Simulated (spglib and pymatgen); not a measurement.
Film: TbB2Rh3, P6/mmm (No. 191), a = b = 5.3798 Å, c = 3.1417 Å, α = β = 90.00°, γ = 120.00°.

Substrate: ZnO, P6₃mc (No. 186), a = b = 3.2373 Å, c = 5.2221 Å, α = β = 90.00°, γ = 120.00°; face (100).

Q: How well do low-index faces of TbB2Rh3 match ZnO (100)? Give a small common cell within about 3 % in length and 1 % in angle.

A: This is not unique; one that fits is lattice matching after Zur and McGill, cells up to 250 Å², about 3 % in length and 1 % in angle, strain as put on the film; geometry alone, chemistry at the interface ignored.

```json
[
 {"film face": "(001)", "film meshes": "8", "substrate meshes": "12", "area (Å²)": "202.9", "side 1 (Å)": "10.93", "side 2 (Å)": "19.26", "angle (°)": "74.4", "strain 1 (%)": "+1.6", "strain 2 (%)": "-0.7"},
 {"film face": "(100)", "film meshes": "6", "substrate meshes": "6", "area (Å²)": "101.4", "side 1 (Å)": "6.47", "side 2 (Å)": "16.00", "angle (°)": "78.3", "strain 1 (%)": "+3.0", "strain 2 (%)": "-2.7"},
 {"film face": "(110)", "film meshes": "4", "substrate meshes": "7", "area (Å²)": "118.3", "side 1 (Å)": "3.24", "side 2 (Å)": "36.55", "angle (°)": "90.0", "strain 1 (%)": "+3.0", "strain 2 (%)": "-1.9"},
 {"film face": "(101)", "film meshes": "4", "substrate meshes": "7", "area (Å²)": "118.3", "side 1 (Å)": "5.22", "side 2 (Å)": "22.66", "angle (°)": "90.0", "strain 1 (%)": "-2.9", "strain 2 (%)": "+0.8"}
]
```

ZnO: The structure is the DFT-relaxed one (GGA, GGA+U or r2SCAN) of Materials Project entry mp-2133.

The structure is the DFT-relaxed one (GGA, GGA+U or r2SCAN) of Materials Project entry mp-1072051. (spglib and pymatgen; tolerance 0.01 Å.)
